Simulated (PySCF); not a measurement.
Gas-phase reaction: Ge3H8 + HF = GeH3F + 2 GeH3

Energies from PySCF, thermal terms from the rigid-rotor harmonic-oscillator model, ideal gas at 1 bar. † marks an energy on the PBE0/def2-TZVP geometry and frequencies; other levels use their own. 6-31G* has spherical d functions here. Open shells (unrestricted): GeH3 (multiplicity 2); the rest are closed-shell singlets. Ge: all electrons, no relativistic terms. GeH3: computed as isolated molecules; such fragments, hydroxides, amides, oligomers or adducts are transient or little studied in the gas. The harmonic model lacks anharmonicity and excited electronic states, which grow with temperature; levels with a mode under 35 cm⁻¹ are left out. Internal rotation in Ge3H8 is treated as a harmonic vibration of one conformer, which makes the entropy rough.

ΔH° and ΔS° at 298 K: BLYP/def2-TZVP† 224 kJ, 151 J/K; HF/6-31G* 140 kJ, 153 J/K; HF/def2-TZVP† 146 kJ, 151 J/K.

**Question.** With the heat capacities included, give log10 K (1 bar) at 500, 600, 1000, 1600, 2000 K from BLYP/def2-TZVP†, HF/6-31G*, HF/def2-TZVP†.

**Answer.** 
```
T (K)  BLYP/def2-TZVP†  HF/6-31G*  HF/def2-TZVP†
-----  ---------------  ---------  -------------
500              -15.6       -6.7           -7.5
600              -11.8       -4.4           -5.0
1000              -4.4        0.1           -0.3
1600              -0.3        2.5            2.2
2000               0.9        3.2            3.0
```
